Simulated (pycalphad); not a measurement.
Source of the numbers: pycalphad with the COST 507 light-alloy database (1999); pressure 1 atm. The database dates from 1999; later assessments differ in places, in temperatures and in the compounds included. Not assessed as a whole: an extrapolation from subsystems, which can miss ternary compounds. Amounts are mole fractions of atoms.

Question: Give the equilibrium state of Al-19.01Cr-9.379Cu (wt.%) at 925 K.

Answer: AL11CR2, fraction 0.749, with 25.9 Cr, no Cu wt.%; LIQUID, fraction 0.251, with 0.06 Cr, 35.0 Cu wt.%.

Question: Give the equilibrium state of Al-19.01Cr-9.379Cu (wt.%) at 1075 K.

Answer: AL11CR2, fraction 0.595, with 25.9 Cr, no Cu wt.%; LIQUID, fraction 0.297, with 1.2 Cr, 30.3 Cu wt.%; AL4CR, fraction 0.109, with 32.5 Cr, no Cu wt.%.

Database names, with the compositions (at.%) that they take in these runs: AL4CR: Al 80 Cr 20; AL11CR2: Al 85 Cr 15. An entry "none" or "no" means that the model of the phase leaves that element out.
